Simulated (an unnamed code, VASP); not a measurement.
# Si5C5F4 (armchair SiC ribbon N=5 F edges): VASP beside the unnamed code, part 2 of 2

Aim: how closely do two programs agree when they are given the same cell, functional and k mesh? Of the first pair: The structure shown is the start of the unnamed-code relaxation below; VASP solves that cell, so the two are compared at the walk's first step.

VASP 6.6.1 and the unnamed code.

So far: Starting point; the unnamed code: relaxation, PBE; VASP: single point, PBE, start cell, pair 1.

## Step 4: Comparison

Known differences besides the potentials themselves: the cutoff is 420 eV in the unnamed code and 520 eV in VASP. Total energies have different zeros and are not compared.

Forces on 7 of the 14 atoms, those with the largest forces and the largest differences (eV/Å; atoms numbered as in POSCAR):

```tsv
atom	unnamed code x, y, z	VASP x, y, z
Si1	-0.902, 0.000, -0.467	-0.777, 0.000, -0.397
C6	0.749, 0.000, -1.596	1.134, 0.000, -1.809
C8	-0.749, 0.000, -1.596	-1.134, 0.000, -1.809
F11	-1.099, 0.000, -0.810	-1.480, 0.000, -0.586
F12	1.099, 0.000, -0.810	1.480, 0.000, -0.586
F13	1.773, 0.000, 2.981	1.648, 0.000, 2.907
F14	-1.773, 0.000, 2.981	-1.648, 0.000, 2.907
```

The forces differ by 143 meV/Å r.m.s., which is 14.8 % of the r.m.s. force of 0.968 eV/Å (both taken over all components).

## Step 5: unnamed code: relaxation, PBE

This run makes the geometry at which the two programs are then compared. The cell compared in this pair holds 621.36 Å³, against 605.61 Å³ for the pair before.

The structure compared here is the end of the unnamed-code relaxation.

This is the run of step 2 again, met here at its other cell.

## Step 6: VASP: single point, PBE, cell relaxed in part, pair 2

The same cell, functional, mesh and smearing now go to VASP, with its own data sets.

INCAR reads:

```
SYSTEM = Si5C5F4
PREC = Accurate
ENCUT = 600
EDIFF = 1E-06
NELM = 120
ISMEAR = -1
SIGMA = 0.05
LREAL = .FALSE.
ALGO = Normal
GGA = PE
NBANDS = 48
LORBIT = 11
LWAVE = .FALSE.
LCHARG = .FALSE.
ISIF = 2
LASPH = .TRUE.
GGA_COMPAT = .FALSE.
EFERMI = MIDGAP
KPAR = 4
```

POSCAR reads:

```
Si5C5F4
1.0
   16.1110000000      0.0000000000      0.0000000000
    0.0000000000      7.0000000000      0.0000000000
    0.0000000000      0.0000000000      5.5096412094
Si C F
5 5 4
Direct
    0.3143295451      0.5000000000      0.0053417303
    0.4999871904      0.5000000000      0.9970539044
    0.6856448357      0.5000000000      0.0053417303
    0.4053745547      0.5000000000      0.4974585118
    0.5945998261      0.5000000000      0.4974585118
    0.3116013846      0.5000000000      0.3251194181
    0.4999871904      0.5000000000      0.3237886055
    0.6883729963      0.5000000000      0.3251194181
    0.4049464735      0.5000000000      0.8251112055
    0.5950279074      0.5000000000      0.8251112055
    0.2340482808      0.5000000000      0.4294656201
    0.7659261000      0.5000000000      0.4294656201
    0.2237851211      0.5000000000      0.8911604708
    0.7761892598      0.5000000000      0.8911604708
```

KPOINTS reads:

```
Automatic mesh
0
Gamma
1 1 15
0 0 0
```

Potentials, in the order of the species: Si, C and F (PBE family, release 64).

Launch:

```console
$ mpirun -np 4 vasp_std
```

Numbers of over 12 decimals in the logs are rounded to 6 here.

Log:

```text
[... set-up lines as in an earlier step ...]
 entering main loop
       N       E                     dE             d eps       ncg     rms          rms(c)
DAV:   1     0.611721279504E+03    0.61172E+03   -0.27724E+04   776   0.122E+03
DAV:   2     0.125979990795E+02   -0.59912E+03   -0.56748E+03  1088   0.264E+02
DAV:   3    -0.946866034618E+02   -0.10728E+03   -0.10615E+03   896   0.119E+02
DAV:   4    -0.987717609342E+02   -0.40852E+01   -0.40614E+01   968   0.261E+01
[...]
DAV:  22    -0.859013141806E+02   -0.26038E-05   -0.16735E-07   648   0.279E-03    0.254E-04
DAV:  23    -0.859013162612E+02   -0.20806E-05   -0.16193E-07   680   0.147E-03    0.392E-04
DAV:  24    -0.859013170362E+02   -0.77504E-06   -0.57665E-08   640   0.119E-03
   1 F= -.85901317E+02 E0= -.85901317E+02  d E =-.249655E-08
```

From OUTCAR (step 6):

```text
  Total        0.9806110      0.6967471     -0.1014146      0.0000000      0.0000000      0.0000000
  in kB        2.5285032      1.7965606     -0.2614974      0.0000000      0.0000000      0.0000000
  external PRESSURE =       1.3545221 kB  Pullay stress =       0.0000000 kB

 POSITION                                       TOTAL-FORCE (eV/Angst)
 -----------------------------------------------------------------------------------
      5.06416      3.50000      0.02943         0.212581      0.000000      0.086073
      8.05529      3.50000      5.49341         0.000000      0.000000     -0.007168
     11.04642      3.50000      0.02943        -0.212581      0.000000      0.086073
      6.53099      3.50000      2.74082        -0.002227      0.000000      0.003070
      9.57960      3.50000      2.74082         0.002227      0.000000      0.003070
      5.02021      3.50000      1.79129         0.314485      0.000000     -0.136912
      8.05529      3.50000      1.78396         0.000000      0.000000      0.004978
     11.09038      3.50000      1.79129        -0.314485      0.000000     -0.136912
      6.52409      3.50000      4.54607         0.003564      0.000000     -0.002587
      9.58649      3.50000      4.54607        -0.003564      0.000000     -0.002587
      3.77075      3.50000      2.36620        -0.308592      0.000000      0.143648
     12.33984      3.50000      2.36620         0.308592      0.000000      0.143648
      3.60540      3.50000      4.90997        -0.211798      0.000000     -0.092198
     12.50519      3.50000      4.90997         0.211798      0.000000     -0.092198
 -----------------------------------------------------------------------------------
    total drift:                                0.000002      0.000000     -0.000738

  FREE ENERGIE OF THE ION-ELECTRON SYSTEM (eV)
  ---------------------------------------------------
  free  energy   TOTEN  =       -85.9013170362 eV

  energy  without entropy=      -85.9013170337  energy(sigma->0) =      -85.90131703

[... 1 part as in an earlier step ...]

[... 2 further parts left out ...]
[key lines of the parts left out:]
E-fermi :  -1.5879
```

## Step 7: Comparison

What differs besides the data sets and the points named for the pairs above, as far as they apply: the cutoff is 420 eV in the unnamed code and 600 eV in VASP; the unnamed code's pressure holds a Pulay correction, VASP's none. Total energies have different zeros and are not compared.

Compared:

```tsv
quantity	unnamed code	VASP	difference
pressure (GPa)	0.08	0.14	-0.05
gap on the k mesh (eV)	1.901	1.892	+0.009
```

Forces on 7 of the 14 atoms, those with the largest forces and the largest differences (eV/Å; atoms numbered as in POSCAR):

```tsv
atom	unnamed code x, y, z	VASP x, y, z
Si1	0.002, 0.000, -0.004	0.213, 0.000, 0.086
C6	-0.004, 0.000, 0.004	0.314, 0.000, -0.137
C8	0.004, 0.000, 0.004	-0.314, 0.000, -0.137
F11	0.003, 0.000, -0.001	-0.309, 0.000, 0.144
F12	-0.003, 0.000, -0.001	0.309, 0.000, 0.144
F13	-0.001, 0.000, 0.001	-0.212, 0.000, -0.092
F14	0.001, 0.000, 0.001	0.212, 0.000, -0.092
```

The forces differ by 128 meV/Å r.m.s., where the r.m.s. force is 0.002 eV/Å in the unnamed code and 0.127 eV/Å in VASP: the atoms lie near their places of rest in the unnamed code, so a percentage would say little (all taken over all components). A gap on the mesh is an upper bound, since the band edges may lie between its points.

## Step 8: Summary of results

| Item | Value |
| --- | --- |
| r.m.s. force difference (single point, PBE, start cell, pair 1) | 15 % of the r.m.s. force |
| r.m.s. force difference (single point, PBE, cell relaxed in part, pair 2) | 128 meV/Å |

**Reading.** The r.m.s. force difference is 128 meV/Å (single point, PBE, cell relaxed in part, pair 2), beyond the 12 meV/Å picked in this series as the mark of a large difference. What causes the difference of the single point, PBE, start cell, pair 1 pair stays open here. What causes the difference of the single point, PBE, cell relaxed in part, pair 2 pair stays open here. How closely two codes agree says nothing of how well the functional describes the real material.

[Lines on the potential files, build, host, timing and source positions are cut from VASP's logs without a mark.]

[Logs are printed without paths, hosts, clocks, repeated set-up lines and the standing remarks that a program may print on its own settings, such as how far it seeks lower states.]

[Hosts, paths, dates, database ids (printed as entryN), source tags and the programs' standing remarks are cut or masked in the printed files.]

[VASP runs that did not converge can be left out without a line of their own.]
